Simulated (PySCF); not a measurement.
Input file for PySCF: R-HF/3-21G on C2H6O2 (SMILES OCCO), a point of a torsion scan.

```python
from pyscf import gto, scf, dft, mp
from pyscf.data.elements import chemcore

mol = gto.M(
    atom='''
    O     1.37206163   -0.37932157    0.60785820
    C     0.52041701    0.60453507    0.06471346
    C    -0.76254910   -0.03869163   -0.48578220
    O    -1.22033692   -1.05340833    0.36950447
    H     1.69986057   -0.93987457   -0.10602980
    H     0.27782964    1.25990725    0.90473361
    H     1.01992672    1.19180718   -0.71383355
    H    -1.55146921    0.70940838   -0.59266961
    H    -0.55574252   -0.47118160   -1.47940160
    H    -0.46314750   -1.32823959    0.90966275
    ''',
    basis='3-21g',
    charge=0, spin=0, verbose=3, max_memory=1800)
mf = scf.RHF(mol)
mf.conv_tol = 1e-8
mf.max_cycle = 100
mf.kernel()
if not mf.converged:
    mf = mf.newton().run(mf.mo_coeff, mf.mo_occ)
```

The log:

```
converged SCF energy = -227.65164852441
```

The run converged.

Cost: very roughly 0.15 core-seconds.
